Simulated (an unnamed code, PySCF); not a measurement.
Reaction (SMILES): CCC=O + 2 C (CH4) → C=O (CH2O) [formaldehyde] + 2 CC (C2H6) [ethane]

Wanted: bond separation energy (electronic), in kcal/mol. Terms: valence correlation only; 6-311+G** with 5d; LANL2DZ all-electron up to Ne; non-relativistic; 6-31G* and kin with 6d, 5d where marked; dispersion terms only where a functional's name holds one; spin-orbit terms left out. CBS marks a two-point X^-3 extrapolation of the correlation energy; Hartree-Fock from the larger set. The bracket is a focal-point correction in the basis named. Ab initio and DFT rows: single points at B3LYP-D3(BJ) geometries (unnamed code).

Coupled cluster (unnamed code) is a level with limits of its own, used here on species with T1 under 0.025 (0.045 for open shells) and stable references: RI-MP2/CBS(cc-pVTZ,cc-pVQZ)+[CCSD(T)-MP2]/cc-pVTZ.

Value to compare with, RI-MP2/CBS(cc-pVTZ,cc-pVQZ)+[CCSD(T)-MP2]/cc-pVTZ (unnamed code): 13.0 kcal/mol.

```csv
level,program,bond separation energy (electronic) (kcal/mol),difference
HF/3-21G,unnamed code,13.9,0.9
HF/6-31G*,unnamed code,11.8,-1.2
HF/6-311+G**,unnamed code,11.5,-1.5
PBE/6-31G*,unnamed code,13.8,0.8
BLYP/6-31G*,unnamed code,13.0,0.0
BP86/6-31G* (5d),PySCF,13.6,0.6
B3LYP/LANL2DZ,unnamed code,14.8,1.8
B3LYP/6-31G*,unnamed code,13.0,0.0
B3LYP/6-31G**,unnamed code,13.2,0.2
B3LYP/6-311+G**,unnamed code,12.8,-0.2
PBE0/6-311+G**,unnamed code,13.3,0.3
M06-2X/6-311+G**,PySCF,13.4,0.4
MP2/3-21G,unnamed code,14.3,1.3
MP2/LANL2DZ,unnamed code,13.3,0.3
PBE0/def2-TZVPD,unnamed code,13.2,0.2
```

9 of the 14 habitual levels lie above RI-MP2/CBS(cc-pVTZ,cc-pVQZ)+[CCSD(T)-MP2]/cc-pVTZ (unnamed code); their mean absolute difference is 0.7 kcal/mol, the median 0.5.

The levels are drawn from those run, B3LYP/6-31G* more often than the rest, none by its result; left out are runs that failed, that the program found above a lower state of the same kind, or whose <S^2> lies over 0.5 above the pure value.
